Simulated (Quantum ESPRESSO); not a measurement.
# Quick settings and what they miss: HfCu3 (Fm-3m, 4 atoms in the cell)

Self-consistent single point.

```
CELL_PARAMETERS angstrom
      0.00000     3.10932     3.10932
      3.10932     0.00000     3.10932
      3.10932     3.10932     0.00000
ATOMIC_POSITIONS crystal
  Hf 0.00000 0.00000 0.00000
  Cu 0.25000 0.25000 0.25000
  Cu 0.75000 0.75000 0.75000
  Cu 0.50000 0.50000 0.50000
```

Level of theory: LDA (PZ), PSlibrary PAW (LDA) pseudopotentials (plane waves; Quantum ESPRESSO 7.5).

Base settings: ecutwfc = 55 Ry; ecutrho = 330 Ry; occupations = smearing; smearing = methfessel-paxton; degauss = 0.0073499 Ry; potentials = {Hf: Hf.pz-spn-kjpaw_psl.1.0.0.UPF, Cu: Cu.pz-dn-kjpaw_psl.1.0.0.UPF}; K_POINTS = automatic 9 9 9 0 0 0; conv_thr = 1e-10 Ry; mixing_beta = 0.3.

Tight run (finer mesh or higher cutoff; not a proven limit): ecutwfc: 55 Ry → 77 Ry; ecutrho: 330 Ry → 462 Ry; conv_thr: 1e-10 Ry → 7.3e-11 Ry; K_POINTS: automatic 9 9 9 0 0 0 → automatic 13 13 13 0 0 0. It gave Fermi level (on the code's own zero) 12.29 eV; pressure -17.30 GPa.

Quick runs, as changes from the base:
- A: the base itself
- B: ecutwfc: 55 Ry → 28 Ry; ecutrho: 330 Ry → 168 Ry; smearing: methfessel-paxton → gaussian; degauss: 0.0073499 Ry → 0.0099958 Ry; pseudopotentials: {Hf: Hf.pz-spn-kjpaw_psl.1.0.0.UPF, Cu: Cu.pz-dn-kjpaw_psl.1.0.0.UPF} → {Hf: Hf.pbe-spn-kjpaw_psl.1.0.0.UPF, Cu: Cu.pbe-dn-kjpaw_psl.1.0.0.UPF}; K_POINTS: automatic 9 9 9 0 0 0 → automatic 4 4 4 0 0 0; input_dft: default → pbesol [PBEsol]
- C: ecutwfc: 55 Ry → 38 Ry; ecutrho: 330 Ry → 228 Ry; conv_thr: 1e-10 Ry → 7.3e-05 Ry; K_POINTS: automatic 9 9 9 0 0 0 → automatic 8 8 8 0 0 0
- D: ecutwfc: 55 Ry → 28 Ry; ecutrho: 330 Ry → 168 Ry; smearing: methfessel-paxton → marzari-vanderbilt; degauss: 0.0073499 Ry → 0.0099958 Ry; conv_thr: 1e-10 Ry → 7.3e-06 Ry; K_POINTS: automatic 9 9 9 0 0 0 → automatic 2 2 2 0 0 0
- E: ecutwfc: 55 Ry → 33 Ry; ecutrho: 330 Ry → 198 Ry; K_POINTS: automatic 9 9 9 0 0 0 → automatic 3 3 3 0 0 0
- F: ecutwfc: 55 Ry → 38 Ry; ecutrho: 330 Ry → 228 Ry; K_POINTS: automatic 9 9 9 0 0 0 → automatic 4 4 4 0 0 0

Energies are extrapolated to zero smearing width, which holds to low order in the width alone (under cold and Methfessel-Paxton smearing the free energy itself is taken).

Dashes: energy of B, another energy zero; pressure of C, D, not trusted under this conv_thr with d or f elements.

† marks runs with another functional, U, potentials or spin treatment: their distance from the tight run is not a convergence error alone.

The count of work is k-points × plane waves × bands × iterations; it is no time. 

The starting cell comes from a database of computed structures (which also holds hypothetical and non-ambient phases and stackings), without a prior relaxation at this level. Its lattice was rescaled by a random factor within 2.5 % of one. Spin polarisation is off. In the base run, with a pressure of about -18 GPa the cell is away from its equilibrium volume at this level.

```csv
run,energy less tight (meV/atom),pressure less tight (GPa),count of work / tight
A,8.6,-0.23,0.25
B†,–,-31.82,0.021
C,75.3,–,0.061
D,812.2,–,0.0050
E,211.4,-4.77,0.013
F,84.9,-1.24,0.034
```

Among the runs at the tight run's level, the energy misses run from 8.6 to 812.2 meV/atom.
